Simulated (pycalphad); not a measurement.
An equivalent pycalphad script:

```python
from pycalphad import Database, equilibrium, calculate, variables as v
import numpy as np
db = Database('COST507.tdb')
comps = ['AL', 'CU', 'VA']
phases = ['ALCU_DELTA', 'ALCU_EPSILON', 'ALCU_ETA', 'ALCU_PRIME', 'ALCU_THETA', 'ALCU_ZETA', 'BCC_A2', 'FCC_A1', 'GAMMA_D83', 'GAMMA_H', 'LIQUID']
eq = equilibrium(db, comps, phases, {v.X('CU'): 0.219, v.T: np.arange(2050, 499, -50), v.P: 101325, v.N: 1}, output=['HM', 'SM'])
```

CALPHAD calculation (pycalphad, COST 507 light-alloy database (1999)), 1 atm. The data set is of 1999 and partly superseded. Phase fractions are per mole of atoms.

Results at three of the temperatures:

```
T = 900.00 K, P = 101325 Pa, N = 1 mol of atoms
G = -47198 J/mol, H = 20136 J/mol, S = 74.82 J/(mol K)  (SER reference)
chemical potentials (J/mol): Al -37771, Cu -80814
phase             fraction      x(Al)      x(Cu)
LIQUID              1.0000     0.7810     0.2190
```

```
T = 700.00 K, P = 101325 Pa, N = 1 mol of atoms
G = -34987 J/mol, H = 606 J/mol, S = 50.85 J/(mol K)  (SER reference)
chemical potentials (J/mol): Al -24916, Cu -70904
phase             fraction      x(Al)      x(Cu)
ALCU_THETA          0.6628     0.6738     0.3262
FCC_A1              0.3372     0.9917     0.0083
```

```
T = 600.00 K, P = 101325 Pa, N = 1 mol of atoms
G = -30129 J/mol, H = -2379 J/mol, S = 46.25 J/(mol K)  (SER reference)
chemical potentials (J/mol): Al -20004, Cu -66238
phase             fraction      x(Al)      x(Cu)
ALCU_THETA          0.6597     0.6695     0.3305
FCC_A1              0.3403     0.9972     0.0028
```

Changes of the phase set, refined by bisection:

```
T (K)         phases above         phases below
-----  -------------------  -------------------
842.8               liquid  ALCU_THETA + liquid
820.8  ALCU_THETA + liquid     ALCU_THETA + fcc
```

Database names, with the compositions (at.%) that they take in these runs: ALCU_THETA: Al 67 Cu 32. FCC_A1 is fcc.
